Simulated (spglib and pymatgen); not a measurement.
**Sr$_{2}$NiMoO$_{6}$: one structure**

```cif
data_Mo2Ni2O12Sr4
_chemical_formula_sum 'Sr4 Ni2 Mo2 O12'
_space_group_name_H-M_alt 'I4/m'
_space_group_IT_number 87
_space_group_name_Hall '-I 4'
_cell_length_a 5.61248
_cell_length_b 5.61248
_cell_length_c 8.06005
_cell_angle_alpha 90.000
_cell_angle_beta 90.000
_cell_angle_gamma 90.000
loop_
_atom_site_label
_atom_site_type_symbol
_atom_site_symmetry_multiplicity
_atom_site_Wyckoff_symbol
_atom_site_fract_x
_atom_site_fract_y
_atom_site_fract_z
_atom_site_occupancy
Sr1 Sr 4 d 0.00000 0.50000 0.25000 1
Ni1 Ni 2 a 0.00000 0.00000 0.00000 1
Mo1 Mo 2 b 0.00000 0.00000 0.50000 1
O1 O 4 e 0.00000 0.00000 0.25822 1
O2 O 8 h 0.21760 0.29920 0.00000 1
```

Compute the powder pattern for Mo Kα radiation (λ = 0.71073 Å).

Simulated powder pattern, Mo Kα, λ = 0.71073 Å (kinematic, ideal powder, no thermal factors, no anomalous dispersion; the 30 strongest lines at most, above 1 %, up to 2θ = 45°):

```csv
2θ (°),d (Å),I/Imax (%),hkl
8.85,4.606,5.3,(101)
14.44,2.828,100,(112)
14.55,2.806,53,(200)
17.06,2.396,2.7,(211)
17.75,2.303,6.7,(202)
20.32,2.015,20,(004)
20.63,1.984,36,(220)
25.08,1.637,24,(204)
25.28,1.624,48,(312)+(132)
29.11,1.414,24,(224)
29.34,1.403,11,(400)
32.43,1.272,10,(116)
32.85,1.257,8.8,(332)
32.90,1.255,12,(240)+(420)
35.95,1.151,11,(404)
38.75,1.071,12,(316)+(136)
38.97,1.065,13,(244)+(424)
39.11,1.062,11,(152)+(512)
41.31,1.008,1.9,(008)
41.98,0.992,3.1,(440)
44.02,0.948,3.9,(208)
44.30,0.943,3.3,(336)
44.62,0.936,8.6,(532)+(352)
44.66,0.935,2.3,(600)
```

Coordinates from mp-18940 of the Materials Project (computed, not measured). (spglib and pymatgen; tolerance 0.01 Å.)
